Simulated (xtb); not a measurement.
Cl₃Gd, multiplicity 8, geometry from GFN2-xTB (such geometries of metal compounds can be far from the true shape) (GFN-xTB holds the 4f electrons in the core, so unpaired electrons go into valence orbitals and the state isn't the physical one), atoms displaced at random by about 0.1 Å a coordinate. Base run: GFN2-xTB run with xtb.

Here is a job for xtb.
```
$ xtb mol.xyz --gfn 2 --uhf 7 --opt --json

# file mol.xyz
4

Gd     0.15585750    -0.08532835     0.05140781
Cl     2.67511170    -0.54174789    -0.69953684
Cl    -1.68267438    -0.30231847     1.51392941
Cl    -2.01138313     1.28900352    -0.59635515
```

The base run was repeated with changes; each row names its change, and settings that it needs were set with it.

```csv
change,ΔE vs base (kJ/mol),optimiser steps
base,0.00,9
opt level = lax,0.00,9
engine = inertial,0.01,-
opt level = tight,0.00,9
engine = lbfgs,-0.03,-
opt level = extreme,-0.01,22
opt level = loose,0.00,8
alpb = methanol,-21.65,9
alpb = dmso,-19.92,9
```
